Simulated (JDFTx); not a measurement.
An input for a modified build of JDFTx (Ni(100), linear PCM (GLSSA13), water, 0.1 M KF; bohr, hartree) and the course of its log:

```
lattice \
  4.6436280312 0.0000000000 0.0000000000 \
  0.0000000000 4.6436280312 0.0000000000 \
  0.0000000000 0.0000000000 58.5815098634
coords-type Lattice
ion Ni 0.0000000000 0.0000000000 -0.1121016130 0
ion Ni 0.5000000000 0.5000000000 -0.0560508060 0
ion Ni 0.0000000000 0.0000000000 0.0000000000 0
ion Ni 0.5000000000 0.5000000000 0.0560508060 0
ion Ni 0.0000000000 0.0000000000 0.1121016130 0
ion-species pseudo/ni_pbe_v1.4.upf
elec-cutoff 20 100
elec-ex-corr gga-PBE
coulomb-interaction Slab 001
coulomb-truncation-embed 0 0 0
kpoint-folding 10 10 1
elec-smearing Fermi 0.004
elec-n-bands 61
spintype z-spin
elec-initial-magnetization 3.5 no
initial-magnetic-moments Ni 0.7 0.7 0.7 0.7 0.7
electronic-scf nIterations 100 energyDiffThreshold 1e-08 mixFraction 0.3
fluid LinearPCM
pcm-variant GLSSA13
fluid-solvent H2O
fluid-cation K+ 0.1
fluid-anion F- 0.1
fluid-minimize nIterations 400 knormThreshold 1e-11
wavefunction read vac.wfns
elec-initial-eigenvals vac.eigenvals
dump-name f0.$VAR
dump End State Ecomponents EigStats BandEigs Forces ElecDensity IonicPositions Fillings Kpoints Dtot FluidDebug BoundCharge FluidDensity
```

```
[one cycle in 5 is shown, and the last three; fluid-solver lines are left out]
	FillingsUpdate:  mu: -0.171051256  nElectrons: 90.000000  magneticMoment: [ Abs: 3.94068  Tot: +3.46951 ]
SCF: Cycle:  0   F: -856.131664089108199   dF: -1.084e-06   |Residual|: 1.184e-03   |deigs|: 3.898e-05
	FillingsUpdate:  mu: -0.170887808  nElectrons: 90.000000  magneticMoment: [ Abs: 3.94137  Tot: +3.46951 ]
SCF: Cycle:  5   F: -856.131667012450976   dF: +1.593e-06   |Residual|: 6.462e-04   |deigs|: 9.690e-05
	FillingsUpdate:  mu: -0.170841747  nElectrons: 90.000000  magneticMoment: [ Abs: 3.94126  Tot: +3.46953 ]
SCF: Cycle: 10   F: -856.131666084318226   dF: +1.873e-06   |Residual|: 8.080e-04   |deigs|: 7.914e-05
	FillingsUpdate:  mu: -0.170851746  nElectrons: 90.000000  magneticMoment: [ Abs: 3.94123  Tot: +3.46953 ]
SCF: Cycle: 15   F: -856.131668039772649   dF: +3.582e-08   |Residual|: 3.721e-04   |deigs|: 8.033e-06
	FillingsUpdate:  mu: -0.170865985  nElectrons: 90.000000  magneticMoment: [ Abs: 3.94101  Tot: +3.46954 ]
SCF: Cycle: 20   F: -856.131666724537240   dF: +7.452e-07   |Residual|: 9.059e-04   |deigs|: 9.415e-06
	FillingsUpdate:  mu: -0.170852098  nElectrons: 90.000000  magneticMoment: [ Abs: 3.94124  Tot: +3.46953 ]
SCF: Cycle: 25   F: -856.131668039786632   dF: -3.301e-07   |Residual|: 4.083e-04   |deigs|: 3.246e-06
	FillingsUpdate:  mu: -0.170861284  nElectrons: 90.000000  magneticMoment: [ Abs: 3.94123  Tot: +3.46952 ]
SCF: Cycle: 30   F: -856.131652042159885   dF: -1.058e-06   |Residual|: 2.347e-03   |deigs|: 3.115e-05
	FillingsUpdate:  mu: -0.170903415  nElectrons: 90.000000  magneticMoment: [ Abs: 3.94128  Tot: +3.46956 ]
SCF: Cycle: 35   F: -856.131668537769315   dF: -8.029e-06   |Residual|: 1.824e-04   |deigs|: 1.353e-04
	FillingsUpdate:  mu: -0.170899144  nElectrons: 90.000000  magneticMoment: [ Abs: 3.94120  Tot: +3.46962 ]
SCF: Cycle: 40   F: -856.131668131914125   dF: +4.894e-07   |Residual|: 3.715e-04   |deigs|: 8.016e-05
	FillingsUpdate:  mu: -0.170921855  nElectrons: 90.000000  magneticMoment: [ Abs: 3.94120  Tot: +3.46970 ]
SCF: Cycle: 45   F: -856.131668519783375   dF: +1.523e-07   |Residual|: 2.358e-04   |deigs|: 2.319e-05
	FillingsUpdate:  mu: -0.170950333  nElectrons: 90.000000  magneticMoment: [ Abs: 3.94124  Tot: +3.46973 ]
SCF: Cycle: 50   F: -856.131667952698081   dF: -6.731e-08   |Residual|: 4.366e-04   |deigs|: 1.634e-05
	FillingsUpdate:  mu: -0.170919176  nElectrons: 90.000000  magneticMoment: [ Abs: 3.94120  Tot: +3.46973 ]
SCF: Cycle: 55   F: -856.131668674665548   dF: -2.807e-07   |Residual|: 2.652e-05   |deigs|: 6.648e-05
	FillingsUpdate:  mu: -0.170907539  nElectrons: 90.000000  magneticMoment: [ Abs: 3.94119  Tot: +3.46974 ]
SCF: Cycle: 60   F: -856.131668368347619   dF: +2.681e-07   |Residual|: 3.174e-04   |deigs|: 5.347e-05
	FillingsUpdate:  mu: -0.170956041  nElectrons: 90.000000  magneticMoment: [ Abs: 3.94120  Tot: +3.46974 ]
SCF: Cycle: 65   F: -856.131668632366882   dF: -7.459e-08   |Residual|: 1.031e-04   |deigs|: 3.787e-05
	FillingsUpdate:  mu: -0.170901111  nElectrons: 90.000000  magneticMoment: [ Abs: 3.94119  Tot: +3.46974 ]
SCF: Cycle: 70   F: -856.131668118413472   dF: +3.433e-07   |Residual|: 4.037e-04   |deigs|: 2.139e-05
	FillingsUpdate:  mu: -0.170916568  nElectrons: 90.000000  magneticMoment: [ Abs: 3.94120  Tot: +3.46974 ]
SCF: Cycle: 75   F: -856.131668647812262   dF: -2.056e-08   |Residual|: 1.228e-04   |deigs|: 9.287e-06
	FillingsUpdate:  mu: -0.170945425  nElectrons: 90.000000  magneticMoment: [ Abs: 3.94123  Tot: +3.46975 ]
SCF: Cycle: 80   F: -856.131668575900676   dF: -2.430e-07   |Residual|: 1.164e-04   |deigs|: 3.990e-06
	FillingsUpdate:  mu: -0.170964430  nElectrons: 90.000000  magneticMoment: [ Abs: 3.94124  Tot: +3.46976 ]
SCF: Cycle: 85   F: -856.131667505565247   dF: +6.093e-07   |Residual|: 5.037e-04   |deigs|: 3.822e-05
	FillingsUpdate:  mu: -0.170944687  nElectrons: 90.000000  magneticMoment: [ Abs: 3.94122  Tot: +3.46975 ]
SCF: Cycle: 90   F: -856.131668400432659   dF: -1.477e-07   |Residual|: 2.272e-04   |deigs|: 3.798e-05
	FillingsUpdate:  mu: -0.170942994  nElectrons: 90.000000  magneticMoment: [ Abs: 3.94121  Tot: +3.46975 ]
SCF: Cycle: 95   F: -856.131668288985225   dF: +2.101e-08   |Residual|: 2.925e-04   |deigs|: 9.289e-06
	FillingsUpdate:  mu: -0.170958420  nElectrons: 90.000000  magneticMoment: [ Abs: 3.94123  Tot: +3.46976 ]
SCF: Cycle: 97   F: -856.131667497176068   dF: +5.661e-07   |Residual|: 5.163e-04   |deigs|: 3.500e-05
	FillingsUpdate:  mu: -0.170950925  nElectrons: 90.000000  magneticMoment: [ Abs: 3.94122  Tot: +3.46975 ]
SCF: Cycle: 98   F: -856.131668146618836   dF: -6.494e-07   |Residual|: 3.247e-04   |deigs|: 6.024e-05
	FillingsUpdate:  mu: -0.170939892  nElectrons: 90.000000  magneticMoment: [ Abs: 3.94121  Tot: +3.46976 ]
SCF: Cycle: 99   F: -856.131668535464087   dF: -3.888e-07   |Residual|: 1.696e-04   |deigs|: 2.920e-05
SCF: None of the convergence criteria satisfied after 100 iterations.
IonicMinimize: Iter:   0  F: -856.131668535464087  |grad|_K:  0.000e+00
IonicMinimize: Converged (|grad|_K<1.000000e-04).
```

This run gave no converged result. The loop ran out of cycles short of its threshold. It has stalled and not diverged: the last ten energies span 1e-06 Ha, so the total is near its end, but levels, forces and charges aren't shown converged.
